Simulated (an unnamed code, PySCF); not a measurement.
Gas-phase reaction in SMILES: FC(F)F -> F[C](F)F + H atom (the C-H bond at the site shown breaks; other sites are not compared here)
Structures are relaxed separately at B3LYP-D3(BJ)/def2-TZVP in the unnamed code.

Property: bond dissociation energy (enthalpy at 298 K, with B3LYP-D3(BJ) rigid-rotor harmonic-oscillator terms from PySCF), in kcal/mol. Valence correlation only, unless marked. Open shells are spin-unrestricted. No spin-orbit coupling. Non-relativistic. Basis-set limits of correlation are two-point, X^-3; Hartree-Fock from the larger set. The bracket is a focal-point correction in the basis named.

From measured enthalpies of formation at 298 K: 106.5 kcal/mol (FC(F)F -166.3, ATcT 1.112; F[C](F)F -111.9, ATcT 1.112; H atom 52.1, ATcT 1.112). It holds spin-orbit effects, which the calculations lack, and core correlation, which the frozen-core levels lack.

| level | program | bond dissociation energy (kcal/mol) | error against measurement |
|---|---|---|---|
| SVWN5/def2-TZVPD | unnamed code | 111.2 | 4.7 |
| BP86/def2-TZVPD | PySCF | 102.7 | -3.8 |
| PBE0/def2-QZVPP | unnamed code | 101.3 | -5.2 |
| TPSSh-D3(BJ)/def2-TZVPD | PySCF + dftd3 | 103.1 | -3.4 |
| LC-wPBE-D3(BJ)/def2-TZVPD | unnamed code + dftd3 | 101.0 | -5.5 |
| CCSD(T)/cc-pVDZ | unnamed code | 101.7 | -4.8 |
| RI-MP2/CBS(aug-cc-pVTZ,aug-cc-pVQZ)+[CCSD(T)-MP2]/aug-cc-pVTZ | unnamed code | 107.7 | 1.2 |
